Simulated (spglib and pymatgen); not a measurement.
**MnNiP₂ in Pmc2₁**

Space group Pmc2₁ (No. 26); a = 3.2347 Å, b = 5.6778 Å, c = 5.1497 Å, α = β = γ = 90.00°

```csv
atom,site,symmetry,x,y,z
Mn,2b,m..,0.5000,0.4446,0.4987
Ni,2a,m..,0.0000,0.0494,0.4977
P,2b,m..,0.5000,0.1802,0.8130
P,2a,m..,0.0000,0.3298,0.1907
```

Describe the stacking of atomic layers parallel to (010) and the surface mesh of an ideal cut.

Surface mesh 3.235 Å × 5.150 Å, angle 90.0°, area 16.66 Å². The stacking repeats (up to a lateral shift) every 5.678 Å. Layers (atoms within 0.1 Å grouped), per mesh:

```tsv
layer	height (Å)	atoms	gap to next (Å)
1	0.00	P	0.65
2	0.65	Mn	0.63
3	1.28	Mn	0.65
4	1.93	P	0.85
5	2.78	P	0.74
6	3.52	Ni	0.56
7	4.09	Ni	0.74
8	4.83	P	0.85
```

The structure is the DFT-relaxed one (GGA, GGA+U or r2SCAN) of Materials Project entry mp-1221342. By spglib and pymatgen, symprec 0.01 Å.
